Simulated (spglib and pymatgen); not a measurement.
Space group I4/mmm (No. 139); a = 3.8535 Å, b = 3.8535 Å, c = 9.3116 Å, α = 90.00°, β = 90.00°, γ = 90.00°

```
atom  site  symmetry       x       y       z
----  ----  --------  ------  ------  ------
Dy      2a     4/mmm  0.0000  0.0000  0.0000
Ni      4d      -4m2  0.0000  0.5000  0.2500
P       4e       4mm  0.0000  0.0000  0.3765
```

Task: Generate every atomic position in the conventional cell.

Result: 10 atoms, in fractional coordinates:

| atom | x | y | z |
|---|---|---|---|
| Dy | 0.0000 | 0.0000 | 0.0000 |
| Dy | 0.5000 | 0.5000 | 0.5000 |
| Ni | 0.0000 | 0.5000 | 0.2500 |
| Ni | 0.0000 | 0.5000 | 0.7500 |
| Ni | 0.5000 | 0.0000 | 0.2500 |
| Ni | 0.5000 | 0.0000 | 0.7500 |
| P | 0.0000 | 0.0000 | 0.3765 |
| P | 0.0000 | 0.0000 | 0.6235 |
| P | 0.5000 | 0.5000 | 0.1235 |
| P | 0.5000 | 0.5000 | 0.8765 |

Structure: Materials Project mp-5227, relaxed with DFT. Analysis: spglib and pymatgen, 0.01 Å.
